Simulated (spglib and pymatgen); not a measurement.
**CaC₂ in C2/c**

Space group C2/c (No. 15); a = 6.5957 Å, b = 4.1626 Å, c = 7.3841 Å, α = 90.00°, β = 107.32°, γ = 90.00°

```
atom  site  symmetry       x       y       z
----  ----  --------  ------  ------  ------
Ca      4e         2  0.0000  0.1745  0.2500
C       8f         1  0.2802  0.1405  0.0601
```

What layers does a cut along (100) meet, and what is the surface unit cell?

Surface mesh 4.163 Å × 7.384 Å, angle 90.0°, area 30.74 Å². The stacking repeats (up to a lateral shift) every 3.148 Å. Layers (atoms within 0.1 Å grouped), per mesh:

```tsv
layer	height (Å)	atoms	formal charge	gap to next (Å)
1	0.00	Ca2	+4	1.38
2	1.38	C2	-2	0.38
3	1.76	C2	-2	1.38
```

With formal charges Ca +2, C -1: the layers are charged, but a repeat unit that starts at layer 3 has no dipole, Tasker type II (non-polar for that cut).

Structure: Materials Project mp-1575, relaxed with DFT. Worked out with spglib and pymatgen to 0.01 Å.
